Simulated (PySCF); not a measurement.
Gas-phase reaction: 2 AlO → 2 Al + O2

Method: PySCF energies (xtb for GFN2) plus ideal-gas RRHO corrections (1 bar). Table values come from the NASA 1993 polynomials. † marks an energy on the PBE0/def2-TZVP geometry and frequencies; other levels use their own. 6-31G* has spherical d functions here. Open shells (unrestricted): AlO (multiplicity 2), Al (multiplicity 2, electronic degeneracy 6), O2 (multiplicity 3). GFN2 has no spin-polarisation term. Spin-orbit splitting is ignored; it lowers the true energy and changes the entropy of Al. B3LYP is the form with VWN-RPA correlation. For this reaction the table lies outside the span of B3LYP, M06-2X, PBE0, r2SCAN, ωB97M-V, ωB97X-V in their largest bases here; which side is off was not settled. The harmonic model lacks anharmonicity and excited electronic states, which grow with temperature; levels with a mode under 35 cm⁻¹ are left out. The table's entry may be an old estimate for AlO (not checked at source).

```csv
level,"ΔH°(298 K), kJ",minus table,"ΔG°(1200 K), kJ"
table,525.5,-,403.8
B3LYP/6-31G*,438.7,-86.8,317.3
B3LYP/def2-TZVP†,487.2,-38.3,365.5
GFN2-xTB,1243.2,717.7,1118.4
M06-2X/def2-TZVP†,494.8,-30.7,373.0
PBE/def2-SVP,457.5,-68.0,335.9
PBE/def2-TZVP†,498.6,-26.9,376.8
PBE0/def2-QZVP†,462.9,-62.6,341.2
PBE0/def2-TZVP,454.0,-71.5,332.3
LDA/def2-TZVP†,548.7,23.2,427.0
ωB97X-V/def2-TZVP†,459.1,-66.4,337.3
```
